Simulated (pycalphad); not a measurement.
An equivalent pycalphad script:

```python
from pycalphad import Database, equilibrium, calculate, variables as v
import numpy as np
db = Database('COST507.tdb')
comps = ['AL', 'TA', 'VA']
phases = ['AL3M_D022', 'AL3TA2_H', 'AL3TA2_L', 'BCC_A2', 'FCC_A1', 'LIQUID', 'SIGMA']
eq = equilibrium(db, comps, phases, {v.X('TA'): 0.011, v.T: np.arange(1850, 499, -50), v.P: 101325, v.N: 1}, output=['HM', 'SM'])
```

Source of the numbers: pycalphad with the COST 507 light-alloy database (1999); pressure 1 atm. The data set is of 1999 and partly superseded. Amounts are mole fractions of atoms. Kinetics are ignored, which matters at the lower temperatures.

Results at three of the temperatures:

```
T = 1300.00 K, P = 101325 Pa, N = 1 mol of atoms
G = -67202 J/mol, H = 38913 J/mol, S = 81.63 J/(mol K)  (SER reference)
chemical potentials (J/mol): Al -66104, Ta -165933
phase             fraction      x(Al)      x(Ta)
LIQUID              0.9696     0.9965     0.0035
AL3M_D022           0.0304     0.7500     0.2500
```

```
T = 1100.00 K, P = 101325 Pa, N = 1 mol of atoms
G = -51422 J/mol, H = 32265 J/mol, S = 76.08 J/(mol K)  (SER reference)
chemical potentials (J/mol): Al -50196, Ta -161674
phase             fraction      x(Al)      x(Ta)
LIQUID              0.9582     0.9994   0.000574
AL3M_D022           0.0418     0.7500     0.2500
```

```
T = 950.00 K, P = 101325 Pa, N = 1 mol of atoms
G = -40355 J/mol, H = 27455 J/mol, S = 71.38 J/(mol K)  (SER reference)
chemical potentials (J/mol): Al -39034, Ta -159123
phase             fraction      x(Al)      x(Ta)
LIQUID              0.9563     0.9999    9.1e-05
AL3M_D022           0.0437     0.7500     0.2500
```

Changes of the phase set, refined by bisection:

| T (°C) | phases above | phases below |
|---|---|---|
| 1186.3 | liquid | AL3M_D022 + liquid |
| 660.9 | AL3M_D022 + liquid | AL3M_D022 + fcc |

Database names, with the compositions (at.%) that they take in these runs: AL3M_D022: Al 75 Ta 25.
